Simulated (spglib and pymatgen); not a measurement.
Space group C2/m (No. 12); a = 15.912 Å, b = 3.662 Å, c = 9.459 Å, α = γ = 90.00°, β = 109.31°

```json
[
 {"atom": "V", "site": "4i", "symmetry": "m", "x": "0.4012", "y": "0.0000", "z": "0.1580"},
 {"atom": "V", "site": "4i", "symmetry": "m", "x": "0.1657", "y": "0.0000", "z": "0.6368"},
 {"atom": "Pb", "site": "4i", "symmetry": "m", "x": "0.1255", "y": "0.0000", "z": "0.2235"},
 {"atom": "O", "site": "4i", "symmetry": "m", "x": "0.3350", "y": "0.0000", "z": "0.3030"},
 {"atom": "O", "site": "4i", "symmetry": "m", "x": "0.1076", "y": "0.0000", "z": "0.7916"},
 {"atom": "O", "site": "4i", "symmetry": "m", "x": "0.1542", "y": "0.5000", "z": "0.0231"},
 {"atom": "O", "site": "4i", "symmetry": "m", "x": "0.1001", "y": "0.0000", "z": "0.4612"},
 {"atom": "O", "site": "4i", "symmetry": "m", "x": "0.0110", "y": "0.5000", "z": "0.1814"},
 {"atom": "O", "site": "4i", "symmetry": "m", "x": "0.2730", "y": "0.0000", "z": "0.6425"}
]
```

Question: Which lines does a powder of this crystal give with Cu Kα1 radiation (λ = 1.54056 Å)?

Answer: Simulated powder pattern, Cu Kα1, λ = 1.54056 Å (kinematic, ideal powder, no thermal factors, no anomalous dispersion; the 30 strongest lines at most, above 1 %, up to 2θ = 90°):

| 2θ (°) | I/Imax (%) | hkl |
|---|---|---|
| 12.64 | 91 | (-2 0 1) |
| 19.88 | 96 | (002) |
| 23.68 | 100 | (400) |
| 25.01 | 27 | (110) |
| 25.44 | 12 | (-4 0 2) |
| 26.20 | 13 | (-1 1 1) |
| 27.68 | 42 | (111) |
| 28.35 | 50 | (-2 0 3) |
| 29.91 | 51 | (-3 1 1) |
| 30.21 | 37 | (310) |
| 32.89 | 45 | (-3 1 2) |
| 33.39 | 49 | (112) |
| 33.72 | 24 | (311) |
| 33.82 | 14 | (-6 0 1) |
| 35.96 | 30 | (402) |
| 37.41 | 13 | (-5 1 1) |
| 37.83 | 23 | (-1 1 3) |
| 38.56 | 24 | (-6 0 3) |
| 38.74 | 12 | (510) |
| 42.80 | 24 | (-5 1 3) |
| 45.88 | 14 | (-3 1 4) |
| 47.17 | 14 | (-7 1 1) |
| 47.46 | 17 | (-7 1 2) |
| 48.56 | 13 | (512) |
| 49.75 | 24 | (020) |
| 49.87 | 20 | (114) |
| 54.09 | 13 | (022) |
| 55.81 | 19 | (420) |
| 58.25 | 13 | (-2 2 3) |
| 62.90 | 12 | (422) |

Coordinates from mp-21126 of the Materials Project (computed, not measured). Worked out with spglib and pymatgen to 0.01 Å.
